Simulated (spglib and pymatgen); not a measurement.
# YbSi2 in P6/mmm

Space group P6/mmm (No. 191); a = 4.0858 Å, b = 4.0858 Å, c = 4.1121 Å, α = 90.00°, β = 90.00°, γ = 120.00°

```csv
atom,site,symmetry,x,y,z
Yb,1a,6/mmm,0.0000,0.0000,0.0000
Si,2d,-6m2,0.3333,0.6667,0.5000
```

**Question.** Do the factor-group analysis of the Γ-point phonons.

**Answer.** Point group 6/mmm, 3 atoms in the primitive cell, 9 modes. Γ = B1g + E2g + 2A2u + 2E1u. Acoustic: A2u + E1u. IR active: A2u + E1u. Raman active: E2g. Silent: B1g. (Labels as in phonopy's character tables, standard setting.)

**Question.** State what symmetry allows for the dielectric, piezoelectric and elastic tensors.

**Answer.** 
```
Property                                                                               Result
------------------------  -------------------------------------------------------------------
Point group                                                                             6/mmm
Centre of inversion                                                                       yes
Chiral (Sohncke) group                                                                     no
Spontaneous polarisation                                                            forbidden
Dielectric tensor                                       2 independent; non-zero ε11, ε22, ε33
Piezoelectric tensor                                                                 all zero
Elastic tensor            5 independent; non-zero C11, C12, C13, C22, C23, C33, C44, C55, C66
```

(Cartesian frame: a along x, b in the xy plane; Voigt indices.)

Structure: Materials Project mp-1671, relaxed with DFT. Analysis: spglib and pymatgen, 0.01 Å.
